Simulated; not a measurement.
Consider V2O5 (layers cut from the bulk crystal).

The cell holds 14 atoms: 10 O and 4 V. Its edges and angles: a = 6.232 Å, b = 6.445 Å, c = 32.300 Å, α = 90.0°, β = 90.0°, γ = 75.5°. It derives from V2O5. Vacuum lies along c.

```xyz
14
Lattice="6.2321 0.0139 0.0000 1.6050 6.2423 0.0000 0.0000 0.0000 32.3000" Properties=species:S:1:pos:R:3
O     5.5021    5.5356   13.8865
O     6.5083    1.9299   14.2459
O     1.4653    5.4855   15.4325
V     5.8989    5.5220   15.3981
V     5.9553    2.1200   15.7074
O     4.4108    1.1757   15.9270
O     5.7056    3.8188   15.9848
O     2.9489    3.2815   16.3152
O     4.2437    5.9246   16.3730
V     2.6992    4.9803   16.5926
V     2.7556    1.5784   16.9019
O     0.9570    1.6009   16.8675
O     2.1462    5.1704   18.0541
O     3.1524    1.5647   18.4135
```

The structure was relaxed with PBEsol-D3(BJ). The runs that relaxed it are not among those shown.

Gaps computed with an electronic-structure code without a self-energy: PBEsol 2.29 eV, PBEsol+SOC 2.29 eV and HSE06 3.79 eV.

**Question.** What gap should G0W0 on PBEsol give (4×4×1 mesh, 1494 empty bands, screening to 65 eV, PAW set soft_1 files)?

About 4.85 eV: on its mesh the run moves the gap from 2.31 eV by +2.56 eV, and the mesh misses the edges by 0.02 eV. Among the scalar-relativistic levels given, HSE06 is nearest (−1.06 eV). Bands and cutoff are finite, so the gap is not at the basis limit. The miss can reach some tenths of an eV and take either sign; the mesh is an error of its own. The mesh in the plane is coarse for a sheet; gap and any exciton binding can still move on denser ones. The runs have no spin polarisation. For a closed low-spin shell that is the natural state; where a d or f shell is open it is a constraint, and the gap is then not the crystal's own. With d states at the gap, one-shot GW leans hard on its start. The program marks a band-edge row as in doubt, so the gap is less sure than its digits.

Wall times in the study that this comes from, which may hold more runs than are used here (V2O5, 14 atoms, k-mesh 4×4×1, cutoff 420 eV), all on 1 × NVIDIA H100 80GB HBM3 (shared by up to 6 runs) with 2 threads of AMD EPYC 7R13 (Zen 3), shared host:

| run | level | empty bands | screening cutoff | frequencies | wall time |
| --- | --- | --- | --- | --- | --- |
| SCF and bands | PBEsol | – | – | – | 16 s |
| G0W0 | PBEsol | 1494 | 65 eV | contour deformation | 2.7 min |
| SCF and bands | HSE06 | – | – | – | 2.8 min |
| SCF and bands | PBEsol, spin-orbit | – | – | – | 15 s |

[Paths, hosts, dates, memory and timing lines, banners, echoed tables and standing remarks are left out of the program output.]

[Logs are printed without paths, hosts, clocks, repeated set-up lines and the standing remarks that a program may print on its own settings, such as how far it seeks lower states.]

[Runs of the session that timed out or met a known fault of the program may be left out.]

[Cells called generated may have been cut or substituted from an entry of the Crystallography Open Database or the Materials Project.]

[Hosts, paths, dates, database ids (printed as entryN), source tags and the programs' standing remarks are cut or masked in the printed files.]
